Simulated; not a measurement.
Band structure of Al₅CuMo₂ (P1, 8 atoms in the cell).

```
Al5CuMo2
1.0
    3.76951     0.00000     0.00000
    0.00000     3.76951     0.00000
    0.00000     0.00000     8.26475
Al Cu Mo
5 1 2
Direct
  0.99873   0.49278   0.26352
  0.99898   0.50284   0.73867
  0.49827   0.99795   0.26374
  0.49575   0.00165   0.73419
  0.49886   0.48993   0.99849
  0.00396   0.00420   0.50076
  0.00121   0.00202   0.99855
  0.50424   0.50864   0.50208
```

Level of theory: PBEsol, PAW files made with PBE (plane waves).

Settings: basis.ecutwfc = 30.9 Ry; kpoints.mp_grid.grid = 5 5 3; hamiltonian.xc = pbesol; hamiltonian.pseudopotentials = {kind: paw} (the program's default PAW files); scf.occupations.method = fermi_dirac; scf.occupations.width = 0.0073 Ry; kpoints.band_path.npoints = 8.

The starting cell comes from a database of computed structures (which also holds hypothetical and non-ambient phases and stackings), without a prior relaxation at this level. Its atoms were displaced at random from the sites of space group no. 123. Spin polarisation is off.

Levels in eV from the Fermi level, bands 28 to 35:
| point | 28 | 29 | 30 | 31 | 32 | 33 | 34 | 35 |
|---|---|---|---|---|---|---|---|---|
| Γ | -0.78 | -0.68 | -0.63 | -0.46 | -0.43 | 1.43 | 2.43 | 2.44 |
| X | -1.42 | -1.25 | -0.88 | -0.74 | 0.59 | 0.85 | 2.56 | 2.75 |
| M | -2.24 | -1.80 | -1.14 | -1.13 | 0.67 | 0.79 | 0.80 | 2.06 |
| Z | -0.92 | -0.71 | -0.67 | 0.82 | 0.83 | 1.24 | 1.24 | 1.43 |
| R | -1.56 | -1.53 | -1.07 | -0.69 | 0.59 | 0.86 | 2.24 | 2.48 |
| A | -1.67 | -1.20 | -1.20 | -0.27 | 0.51 | 0.67 | 0.68 | 0.80 |

Bands cross the Fermi level along this path, so the cell is metallic at this level.

Keys are those of the program.
